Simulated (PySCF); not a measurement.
Gas-phase reaction: SiHCl2 + 5 SiH3 ⇌ 4 SiH4 + 2 SiCl

Energies from PySCF (xtb for GFN2), thermal terms from the rigid-rotor harmonic-oscillator model, ideal gas at 1 bar. † marks an energy on the PBE0/def2-TZVP geometry and frequencies; other levels use their own. MP2 freezes the core. 6-31G* has spherical d functions here. Open shells (unrestricted): SiHCl2 (multiplicity 2), SiH3 (multiplicity 2), SiCl (multiplicity 2); the rest are closed-shell singlets. GFN2 has no spin-polarisation term. Spin-orbit splitting is ignored; it lowers the true energy and changes the entropy of SiCl. SiHCl2: computed as isolated molecules; such fragments, hydroxides, amides, oligomers or adducts are transient or little studied in the gas. MP2 isn't extrapolated to the basis-set limit.

| level | ΔH°(298 K), kJ |
|---|---|
| BLYP/def2-TZVP† | -407 |
| GFN2-xTB | (withheld) |
| HF/6-31G* | -291 |
| MP2/def2-SVP† | (withheld) |
| PBE0/def2-TZVP | -355 |

Task: Some entries are withheld; supply them.

Result: 
- GFN2-xTB, ΔH°(298 K), kJ: -506
- MP2/def2-SVP†, ΔH°(298 K), kJ: -366
